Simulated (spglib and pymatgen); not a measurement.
## Tb₆RhBr₁₀ structure problem

```yaml
crystal:
  lattice:
    - [7.33795, 0.00000, 0.00000]
    - [-2.43331, 8.74236, 0.00000]
    - [-1.13217, -3.34335, 8.52970]
  atoms:
    - { symbol: Tb, position: [0.63260, 0.86080, 0.81700] }
    - { symbol: Tb, position: [0.36740, 0.13920, 0.18300] }
    - { symbol: Tb, position: [0.97050, 0.29400, 0.09100] }
    - { symbol: Tb, position: [0.02950, 0.70600, 0.90900] }
    - { symbol: Tb, position: [0.12680, 0.04750, 0.74970] }
    - { symbol: Tb, position: [0.87320, 0.95250, 0.25030] }
    - { symbol: Rh, position: [0.00000, 0.00000, 0.00000] }
    - { symbol: Br, position: [0.64390, 0.53940, 0.72500] }
    - { symbol: Br, position: [0.35610, 0.46060, 0.27500] }
    - { symbol: Br, position: [0.55010, 0.18190, 0.91600] }
    - { symbol: Br, position: [0.44990, 0.81810, 0.08400] }
    - { symbol: Br, position: [0.20900, 0.73850, 0.64790] }
    - { symbol: Br, position: [0.79100, 0.26150, 0.35210] }
    - { symbol: Br, position: [0.08790, 0.37290, 0.82600] }
    - { symbol: Br, position: [0.91210, 0.62710, 0.17400] }
    - { symbol: Br, position: [0.74250, 0.91360, 0.53860] }
    - { symbol: Br, position: [0.25750, 0.08640, 0.46140] }
```

### Question
Write the same structure as an XYZ file.

### Answer

```xyz
17
Lattice="7.3380 0.0000 0.0000 -2.4333 8.7424 0.0000 -1.1322 -3.3433 8.5297" Properties=species:S:1:pos:R:3 pbc="T T T"
Tb     1.6224     4.7939     6.9688
Tb     2.1501     0.6051     1.5609
Tb     6.3031     2.2660     0.7762
Tb    -2.5306     3.1330     7.7535
Tb    -0.0339    -2.0912     6.3947
Tb     3.8064     7.4903     2.1350
Rh     0.0000     0.0000     0.0000
Br     2.5916     2.2917     6.1840
Br     1.1809     3.1073     2.3457
Br     2.5569    -1.4723     7.8132
Br     1.2155     6.8713     0.7165
Br    -0.9969     4.2901     5.5264
Br     4.7694     1.1089     3.0033
Br    -1.1975     0.4984     7.0455
Br     4.9700     4.9006     1.4842
Br     2.6156     6.1863     4.5941
Br     1.1569    -0.7873     3.9356
```

Coordinates from mp-1189825 of the Materials Project (computed, not measured). Analysis: spglib and pymatgen, 0.01 Å.
